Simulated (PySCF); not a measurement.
Gas-phase reaction: SiCl₂ + (CH₃)₂SiCl₂ + 2 H ⇌ 2 CH₃SiHCl₂

Energies from PySCF, thermal terms from the rigid-rotor harmonic-oscillator model, ideal gas at 1 bar. † marks an energy on the PBE0/def2-TZVP geometry and frequencies. Open shells (unrestricted): H (multiplicity 2); the rest are closed-shell singlets. B3LYP is the form with VWN-RPA correlation. The harmonic model lacks anharmonicity and excited electronic states, which grow with temperature; levels with a mode under 35 cm⁻¹ are left out. Internal rotation in (CH₃)₂SiCl₂, CH₃SiHCl₂ is treated as a harmonic vibration of one conformer, which makes the entropy rough.

ΔH° and ΔS° at 298 K: B3LYP/def2-TZVP† -576 kJ, -212 J/K; BLYP/def2-TZVP† -550 kJ, -212 J/K; HF/def2-TZVP† -501 kJ, -212 J/K.

### Question
With the heat capacities included, give log10 K (1 bar) at 600, 1000, 1200, 1400, 2500 K from B3LYP/def2-TZVP†, BLYP/def2-TZVP†, HF/def2-TZVP†.

### Answer
```csv
T (K),B3LYP/def2-TZVP†,BLYP/def2-TZVP†,HF/def2-TZVP†
600,38.8,36.6,32.3
1000,18.4,17.1,14.6
1200,13.3,12.2,10.1
1400,9.7,8.7,6.9
2500,0.1,-0.4,-1.5
```
